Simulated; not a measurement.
Checking a run of the unnamed code on Ag (Fm-3m, 1 atom in the cell). The aim is a self-consistent single point with DFT, PBE, plane waves, PAW files.

Cell that was meant: a = 2.9350 Å, b = 2.9350 Å, c = 2.9350 Å, α = 60.00°, β = 60.00°, γ = 60.00°.

Part of the input:

Input for the unnamed code:
```yaml
  atoms:
    - { symbol: Ag, position: [0.00000000, 0.00000000, 0.00000000] }
kpoints:
  mp_grid: { grid: [1, 1, 1] }
hamiltonian:
  xc: pbe
  pseudopotentials: { paw: { folder: ./paw }, kind: paw }
```

Output (repeated stretches shortened):

```
WARN basis.ecutwfc = 420 eV, the default
WARN dft: RAYON_NUM_THREADS=1 ignored (pool sized by the plan → 1); use --threads N
   [... lines left out ...]
Bands: 14, of which v1, the nominal top of the filled ones, is band 10 counted from 1 (9 counted from 0)
Symmetry: 48 space group operations
Space group: Fm-3m (ITA 225), of the structure as read, at distance tolerance 2.6e-5 Å
k-points: 1
Initial density: superposition of atomic densities (chi_scale 0.1, normalization cell)
Initial wavefunctions: pseudopotential atomic-orbital guess
Eigensolver: davidson
Functional: x = pbe(κ = 0.804, μ = 0.2195149727645171), c = pbe(β = 0.06672455060314922)
SCF iter   1: F=—  HF=-7598.636247 eV  |F-HF|=—  |Δ(HF+E_count)|=         —  Δρ=1.25e-1  dr2=2.66e0  ethr=3.10e-3  ⟨swp⟩=4.0  Hψ=64  notcnv=0
all-band conjugate gradients solve this SCF's bands
preconditioner: auto → none
SCF iter   2: F=—  HF=-7597.714223 eV  |F-HF|=—  |Δ(HF+E_count)|=   9.22e-1  S|Δr|=    0.00e0  Δρ=4.60e-2  dr2=1.17e-1  ethr=3.10e-3  ⟨swp⟩=3.0  Hψ=37  notcnv=0
   [... lines left out ...]
SCF iter   5: F=—  HF=-7597.664880 eV  |F-HF|=—  |Δ(HF+E_count)|=   3.07e-4  S|Δr|=    0.00e0  Δρ=4.73e-4  dr2=1.39e-5  ethr=6.56e-6  ⟨swp⟩=2.0  Hψ=24  notcnv=0
SCF iter   6: F=—  HF=-7597.664788 eV  |F-HF|=—  |Δ(HF+E_count)|=   9.14e-5  S|Δr|=    0.00e0  Δρ=2.73e-5  dr2=5.10e-8  ethr=5.26e-10  ⟨swp⟩=3.0  Hψ=65  notcnv=0
SCF iter   7: F=-7597.664788 eV  HF=-7597.664788 eV  |F-HF|=1.82e-12  |Δ(HF+E_count)|=   3.23e-9  S|Δr|=    0.00e0  Δρ=8.49e-7  dr2=5.55e-11  ethr=2.68e-10  ⟨swp⟩=1.0  Hψ=42  notcnv=0
SCF 1 converged in 7 iterations: F = -7597.664788 eV  dr2 = 5.55e-11
Stability not checked (fill_not_monotonic)
Free energy (F): -7597.664788 eV
Internal energy: -7597.629810 eV  (E = F + TS)
E sigma→0 (E₀):  -7597.653129 eV
Entropy (-TS):   -0.034978 eV (-34.978 meV/atom)
Fermi energy:    11.182303 eV
--- Forces (eV/Å), atoms counted from 1 ---
  atom   1  Ag     0.00000000     0.00000000    -0.00000000
--- Stress (GPa, compression-positive) ---
      -62.760028      -0.000000       0.000000
        0.000000     -62.760028      -0.000000
       -0.000000       0.000000     -62.760028
  P = ⅓ Tr σ = -62.7600 GPa (-627.600 kbar)
  The stress holds the Pulay correction. Without it, at fixed plane waves, as pw.x and ABINIT print it: P = -62.8344 GPa
```

### Question
Is this run sound? If not, what is wrong?

### Answer
The run is not sound. The fault is a single k-point for a small metallic cell. One k-point cannot sample the Fermi surface of a small cell. To fix it, use a converged k-point mesh. The run converged in 7 iterations without an error; against the sound input the free energy drops by 7.05 eV/atom and the pressure goes from -0.19 to -62.76 GPa.

An input that runs soundly differs in these lines (not the only fix; some lines may just follow from the change or write a value another way):
```diff
-  mp_grid: { grid: [1, 1, 1] }
+  mp_grid: { grid: [18, 18, 18] }
```

With that input, the run converged in 6 iterations: free energy E − TS (on the zero of these files) -7590.6166 eV; Fermi level (on the code's own zero) 16.17 eV; pressure -0.19 GPa (DFT, PBE, plane waves, PAW files).

On the sound input: the starting cell comes from a database of computed structures (which also holds hypothetical and non-ambient phases and stackings), without a prior relaxation at this level. Its lattice was rescaled by a random factor within 2.5 % of one. The unnamed code's pressure includes its estimate of the finite-basis (Pulay) stress.
